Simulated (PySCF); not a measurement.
Gas-phase reaction: IF5 + HF ⇌ HI + 6 F

Energies from PySCF (xtb for GFN2), thermal terms from the rigid-rotor harmonic-oscillator model, ideal gas at 1 bar. † marks an energy on the PBE0/def2-TZVP geometry and frequencies; other levels use their own. Open shells (unrestricted): F (multiplicity 2); the rest are closed-shell singlets. GFN2 has no spin-polarisation term. Spin-orbit splitting is ignored; it lowers the true energy and changes the entropy of F. I: scalar-relativistic def2 core potential, no spin-orbit coupling.

GFN2-xTB gives ΔH°(298 K) = 1368 kJ.

What do HF/def2-TZVP†, PBE/def2-SVP, ωB97M-V/def2-TZVP† give?

HF/def2-TZVP†: 605 kJ; PBE/def2-SVP: 1658 kJ; ωB97M-V/def2-TZVP†: 1574 kJ. For scale, ΔH°(298 K) is 1368 kJ at this level, 1574 kJ at ωB97M-V/def2-TZVP†, and runs from 605 to 2202 kJ over the 18 levels computed († marks an energy on the PBE0/def2-TZVP geometry).
